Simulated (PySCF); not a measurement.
Gas-phase reaction: 2 SnCl2 + F2 = SnF2 + SnCl4

Method: PySCF energies plus ideal-gas RRHO corrections (1 bar). † marks an energy on the PBE0/def2-TZVP geometry and frequencies; other levels use their own. MP2 freezes the core. All species are closed-shell singlets. Sn: scalar-relativistic def2 core potential, no spin-orbit coupling. MP2 isn't extrapolated to the basis-set limit.

MP2/def2-TZVPP† gives ΔH°(298 K) = -626 kJ.

Q: What do MP2/def2-SVP†, LDA/def2-TZVP†, PBE0/def2-TZVP give?

A: MP2/def2-SVP†: -632 kJ; LDA/def2-TZVP†: -586 kJ; PBE0/def2-TZVP: -577 kJ. For scale, ΔH°(298 K) is -626 kJ at this level, -599 kJ at ωB97M-V/def2-TZVP†, and runs from -632 to -348 kJ over the 18 levels computed.
